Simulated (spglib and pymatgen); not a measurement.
## BaSrZr2O6: one structure

```cif
data_BaO6SrZr2
_chemical_formula_sum 'Ba1 Sr1 Zr2 O6'
_space_group_name_H-M_alt 'P4/mmm'
_space_group_IT_number 123
_space_group_name_Hall '-P 4 2'
_cell_length_a 4.22641
_cell_length_b 4.22641
_cell_length_c 8.45195
_cell_angle_alpha 90.000
_cell_angle_beta 90.000
_cell_angle_gamma 90.000
loop_
_atom_site_label
_atom_site_type_symbol
_atom_site_symmetry_multiplicity
_atom_site_Wyckoff_symbol
_atom_site_fract_x
_atom_site_fract_y
_atom_site_fract_z
_atom_site_occupancy
Ba1 Ba 1 c 0.50000 0.50000 0.00000 1
Sr1 Sr 1 d 0.50000 0.50000 0.50000 1
Zr1 Zr 2 g 0.00000 0.00000 0.25310 1
O1 O 4 i 0.00000 0.50000 0.25563 1
O2 O 1 b 0.00000 0.00000 0.50000 1
O3 O 1 a 0.00000 0.00000 0.00000 1
```

Q: Compute the powder pattern for Cu Kα radiation (λ = 1.54184 Å).

A: Simulated powder pattern, Cu Kα, λ = 1.54184 Å (kinematic, ideal powder, no thermal factors, no anomalous dispersion; the 30 strongest lines at most, above 1 %, up to 2θ = 90°):

```json
[
 {"2θ (°)": "10.47", "d (Å)": "8.452", "I/Imax (%)": "1.8", "hkl": "(001)"},
 {"2θ (°)": "23.53", "d (Å)": "3.780", "I/Imax (%)": "1.9", "hkl": "(101)"},
 {"2θ (°)": "29.90", "d (Å)": "2.988", "I/Imax (%)": "100", "hkl": "(102)+(110)"},
 {"2θ (°)": "31.76", "d (Å)": "2.817", "I/Imax (%)": "1.1", "hkl": "(111)+(003)"},
 {"2θ (°)": "36.84", "d (Å)": "2.440", "I/Imax (%)": "5.0", "hkl": "(112)"},
 {"2θ (°)": "42.79", "d (Å)": "2.113", "I/Imax (%)": "34", "hkl": "(200)+(004)"},
 {"2θ (°)": "53.08", "d (Å)": "1.725", "I/Imax (%)": "41", "hkl": "(212)+(114)"},
 {"2θ (°)": "62.12", "d (Å)": "1.494", "I/Imax (%)": "21", "hkl": "(204)+(220)"},
 {"2θ (°)": "70.45", "d (Å)": "1.337", "I/Imax (%)": "12", "hkl": "(310)+(302)"},
 {"2θ (°)": "70.46", "d (Å)": "1.336", "I/Imax (%)": "5.8", "hkl": "(106)"},
 {"2θ (°)": "78.38", "d (Å)": "1.220", "I/Imax (%)": "6.8", "hkl": "(224)"},
 {"2θ (°)": "86.08", "d (Å)": "1.130", "I/Imax (%)": "22", "hkl": "(314)+(322)"}
]
```

Structure: Materials Project mp-1521172, relaxed with DFT. (spglib and pymatgen; tolerance 0.01 Å.)
